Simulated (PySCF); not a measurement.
Ligand exchange on a metal centre used in film growth or etching (W F-CH3). Gas-phase values, no solvent. One relaxed conformer stands for each flexible species; it need not be the lowest.

Quantity: redistribution energy (mixed species minus the weighted end members), in kcal/mol.

Level 1: B3LYP/6-311+G** (LANL2DZ on W) // r2SCAN-D4/def2-SVP (PySCF)
Level 2: B3LYP/LANL2DZ // r2SCAN-D4/def2-SVP (PySCF)
Level 3: BP86/6-31G* (LANL2DZ on W) // r2SCAN-D4/def2-SVP (PySCF)
Level 4: PBE/6-31G* (LANL2DZ on W) // r2SCAN-D4/def2-SVP (PySCF)

```
species                                  level 1  level 2  level 3  level 4
---------------------------------------  -------  -------  -------  -------
1 of 6 F replaced by CH3: [W(F)5(CH3)]       [?]    -2.98      [?]      [?]
2 of 6 F replaced by CH3: [W(F)4(CH3)2]    -15.1    -17.4    -4.95    -5.12
4 of 6 F replaced by CH3: [W(F)2(CH3)4]    -13.4    -14.8    -6.14    -6.37
```

Fill in the missing entries.


- 1 of 6 F replaced by CH3: [W(F)5(CH3)], level 1: -3.92
- 1 of 6 F replaced by CH3: [W(F)5(CH3)], level 3: 4.68
- 1 of 6 F replaced by CH3: [W(F)5(CH3)], level 4: 4.21
